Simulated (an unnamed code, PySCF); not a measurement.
Reaction (SMILES): [Cl][Al][Cl] -> [Cl][Al][Cl] as singlet, charge +1 + e-
Structures are relaxed separately at B3LYP-D3(BJ)/def2-TZVP in the unnamed code.

Wanted: adiabatic ionisation energy (0 K, with B3LYP-D3(BJ) harmonic zero-point energies from PySCF), in eV. Cores are frozen in the correlated levels unless marked. Open shells are spin-unrestricted. No spin-orbit coupling. No relativistic terms. CBS(X,Y): correlation extrapolated as X^-3; Hartree-Fock from the larger set.

```json
[
 {"level": "BLYP/def2-TZVPD", "program": "unnamed code", "adiabatic ionisation energy (eV)": "[?]"},
 {"level": "BP86-D3(BJ)/def2-TZVPD", "program": "PySCF + dftd3", "adiabatic ionisation energy (eV)": "8.00"},
 {"level": "TPSS/def2-TZVPD", "program": "PySCF", "adiabatic ionisation energy (eV)": "7.91"},
 {"level": "r2SCAN-D4/def2-TZVPD", "program": "unnamed code + dftd4", "adiabatic ionisation energy (eV)": "7.96"},
 {"level": "PBE0-D4/def2-TZVP", "program": "unnamed code + dftd4", "adiabatic ionisation energy (eV)": "7.94"},
 {"level": "TPSSh-D3(BJ)/def2-TZVPD", "program": "PySCF + dftd3", "adiabatic ionisation energy (eV)": "7.93"},
 {"level": "TPSSh/def2-TZVPD", "program": "PySCF", "adiabatic ionisation energy (eV)": "7.92"},
 {"level": "r2SCAN0/def2-TZVPD", "program": "unnamed code", "adiabatic ionisation energy (eV)": "8.00"},
 {"level": "HSE06-D4/def2-TZVPD", "program": "unnamed code + dftd4", "adiabatic ionisation energy (eV)": "7.94"},
 {"level": "B2GP-PLYP-D3(BJ)/def2-TZVPD", "program": "unnamed code + dftd3", "adiabatic ionisation energy (eV)": "[?]"},
 {"level": "SCS-MP2/STO-3G", "program": "unnamed code", "adiabatic ionisation energy (eV)": "5.22"},
 {"level": "SCS-MP2/6-31G", "program": "unnamed code", "adiabatic ionisation energy (eV)": "8.34"},
 {"level": "CCSD(T)/CBS(cc-pV(T+d)Z,cc-pV(Q+d)Z)", "program": "unnamed code", "adiabatic ionisation energy (eV)": "[?]"}
]
```

Q: Fill in the missing entries.

A: 
- BLYP/def2-TZVPD, adiabatic ionisation energy (eV): 7.78
- B2GP-PLYP-D3(BJ)/def2-TZVPD, adiabatic ionisation energy (eV): 7.82
- CCSD(T)/CBS(cc-pV(T+d)Z,cc-pV(Q+d)Z), adiabatic ionisation energy (eV): 7.86
